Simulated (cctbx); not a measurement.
## Occupancies in TiCd3O

Cell a = 5.9100 Å, b = 8.2860 Å, c = 5.9300 Å, α = 90.00°, β = 90.00°, γ = 90.00°; space group Pnma (no. 62); nominal formula TiCd3O.

Simulated single-crystal data (cctbx): Ag Kα, λ = 0.56087 Å, to d = 0.77 Å, 95 % of the full sphere, strongest reflection 20000 counts, noise from counting, a 3 % proportional error and a noise floor of 2 counts (s.d.); no absorption.

With every site full:

```text
Rint 0.030, 358 unique reflections to 0.77 A
cycle     R1     wR2    GooF  max shift (A)
   1  0.0892  0.2004   5.440   0.00173
   2  0.0374  0.1041   2.824   0.00019
final R1 0.0375 wR2 0.1040 GooF 2.824  parameters 27  data/parameter 13.3
atom        x        y        z      Ueq    occ   su(xyz)  su(Uiso or U11)
Cd1    0.00241  0.25000  0.52276   0.0248  1.000  0.00039  0.0006
Cd2    0.24949  0.48220  0.24849   0.0212  1.000  0.00024  0.0005
Ti1    0.50250  0.25000  0.50309   0.0305  1.000  0.00101  0.0015
O1     0.50000  0.50000  0.00000   0.0540  1.000  0.00000  0.0083
difference map: max 3.07 min -0.77 rms 0.44
Q1    0.0190  0.2077  0.5083    8    3.12  0.37 A from Cd1
Q2    0.0579  0.7500  0.4501    4    2.79  0.39 A from Cd1
Q3    0.0832  0.7500  0.9906    4    1.49  0.51 A from Ti1
Q4    0.0100  0.1989  0.0011    8    1.19  0.43 A from Ti1
Q5    0.2490  0.0034  0.2442    8    1.16  0.12 A from Cd2
Q6    0.0381  0.2500  0.9080    4    0.99  0.57 A from Ti1
```

With the occupancies of the suspect sites free, each still typed as its main element:

```text
Rint 0.030, 358 unique reflections to 0.77 A
cycle     R1     wR2    GooF  max shift (A)
   1  0.1367  0.2726   7.410   0.00149
   3  0.0131  0.0343   0.934   0.00000
final R1 0.0131 wR2 0.0343 GooF 0.934  parameters 28  data/parameter 12.8
atom        x        y        z      Ueq    occ   su(xyz)  su(Uiso or U11)
Cd1    0.00238  0.25000  0.52266   0.0300  1.000  0.00013  0.0002
Cd2    0.24951  0.48235  0.24852   0.0206  0.903  0.00008  0.0002
Ti1    0.50251  0.25000  0.50307   0.0359  1.000  0.00033  0.0005
O1     0.50000  0.50000  0.00000   0.0643  1.000  0.00000  0.0032
su of occupancy Cd2: 0.002
difference map: max 0.57 min -0.66 rms 0.17
Q1    0.0666  0.2500  0.8596    4    0.61  0.90 A from Ti1
Q2    0.0631  0.7500  0.3842    4    0.58  0.67 A from Cd1
Q3    0.1753  0.5382  0.4278    8    0.56  1.16 A from O1
Q4    0.2388  0.2500  0.1705    4    0.53  1.73 A from Ti1
Q5    0.1008  0.5794  0.8100    8    0.52  1.08 A from Cd2
Q6    0.2424  0.1748  0.3143    8    0.52  1.36 A from Cd2
```

**Question.** What is the disorder?

X-rays count electrons. Cd2 refines to 0.903(0.002), or 43.3 electrons; the site truly holds 0.9 Cd, 43.2 electrons, which is 0.900 of Cd. A value under 1 can't tell vacancies from a lighter guest, and one over 1 needs a heavier guest; chemistry or a second radiation must settle which. Occupancy correlates with U and the scale, so the match is approximate.

Freeing them takes R1 from 0.0375 to 0.0131 and GooF from 2.82 to 0.93.

The model was made for the exercise: a known structure type with other elements put in, its volume estimated, not relaxed; displacement parameters are assumed.

Wall times of the underlying runs (cctbx, TiCd3O), all on 1 thread of Arm Neoverse N1, shared host:

| run | wall time |
| --- | --- |
| refinement (altered settings) | 0.56 s |
| refinement | 0.6 s |

[Middle refinement cycles are left out of these outputs.]

[Logs are printed without paths, hosts, clocks, repeated set-up lines and the standing remarks that a program may print on its own settings, such as how far it seeks lower states.]
